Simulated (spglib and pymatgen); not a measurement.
## Er$_{2}$Re$_{2}$Si$_{2}$C structure problem

```
CELL_PARAMETERS angstrom
      5.44862    -1.98893     0.00000
      5.44862     1.98893     0.00000
     -4.18421     0.00000     5.46718
ATOMIC_POSITIONS crystal
  Er 0.42802 0.42802 0.70120
  Er 0.57198 0.57198 0.29880
  Si 0.85872 0.85872 0.32087
  Si 0.14128 0.14128 0.67913
  Re 0.79234 0.79234 0.90608
  Re 0.20766 0.20766 0.09392
  C  0.00000 0.00000 0.00000
```

Question: Compute the reciprocal basis b1, b2, b3 (a_i·b_j = 2π δ_ij).

Answer: rows in 1/Å:
```
 0.5766  -1.5795   0.4413
 0.5766   1.5795   0.4413
 0.0000   0.0000   1.1493
```

Zone volume 2.093 Å⁻³.

Question: Reduce the Γ-centred 6×6×4 Monkhorst–Pack mesh by symmetry and time reversal: how many points are left?

Answer: 47 of 144.

Structure: Materials Project mp-1025362, relaxed with DFT. (spglib and pymatgen; tolerance 0.01 Å.)
